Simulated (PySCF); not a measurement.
Te(Cl)(SeH) (ClHSeTe), SMILES Cl[Te][SeH]. Geometry optimised at PBE0-D3(BJ)/def2-SVP. The def2 effective core potentials stand for the cores of Te; spin–orbit coupling is left out. One conformer was computed; it need not be the lowest.

Task: Give the equilibrium geometry at PBE0-D3(BJ)/def2-SVP (PySCF confirms it by a frequency run) as bond lengths and angles. (The exact figures need the calculation; the answer reports its results.)

Result: One answer among several that fit: 
Atoms: Te1 Cl2 Se3 H4. Bonded distances (Å): Te1–Cl2 2.388, Te1–Se3 2.491, Se3–H4 1.476. Bond angles (°): Cl2–Te1–Se3 102.2, Te1–Se3–H4 97.0.
